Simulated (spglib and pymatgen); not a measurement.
# ErFe2SiC in Cmcm

```cif
data_C4Er4Fe8Si4
_chemical_formula_sum 'Er4 Fe8 Si4 C4'
_space_group_name_H-M_alt 'Cmcm'
_space_group_IT_number 63
_space_group_name_Hall '-C 2c 2'
_cell_length_a 3.70405
_cell_length_b 10.42516
_cell_length_c 6.73834
_cell_angle_alpha 90.000
_cell_angle_beta 90.000
_cell_angle_gamma 90.000
loop_
_atom_site_label
_atom_site_type_symbol
_atom_site_symmetry_multiplicity
_atom_site_Wyckoff_symbol
_atom_site_fract_x
_atom_site_fract_y
_atom_site_fract_z
_atom_site_occupancy
Er1 Er 4 c 0.00000 0.54730 0.25000 1
Fe1 Fe 8 f 0.00000 0.16538 0.56211 1
Si1 Si 4 c 0.00000 0.26728 0.25000 1
C1 C 4 a 0.00000 0.00000 0.00000 1
```

Decompose the zone-centre vibrations into irreducible representations and say which are IR or Raman active.

Point group mmm, 10 atoms in the primitive cell, 30 modes. Γ = 4Ag + 3B1g + B2g + 4B3g + 2Au + 6B1u + 6B2u + 4B3u. Acoustic: B1u + B2u + B3u. IR active: 5B1u + 5B2u + 3B3u. Raman active: 4Ag + 3B1g + B2g + 4B3g. Silent: 2Au. (Labels as in phonopy's character tables, standard setting.)

State what symmetry allows for the dielectric, piezoelectric and elastic tensors.


```
Item                                                                                   Result
------------------------  -------------------------------------------------------------------
Point group                                                                               mmm
Centre of inversion                                                                       yes
Chiral (Sohncke) group                                                                     no
Spontaneous polarisation                                                            forbidden
Dielectric tensor                                       3 independent; non-zero ε11, ε22, ε33
Piezoelectric tensor                                                                 all zero
Elastic tensor            9 independent; non-zero C11, C12, C13, C22, C23, C33, C44, C55, C66
```

(Cartesian frame: a along x, b in the xy plane; Voigt indices.)

Coordinates from mp-1206739 of the Materials Project (computed, not measured). Analysis: spglib and pymatgen, 0.01 Å.
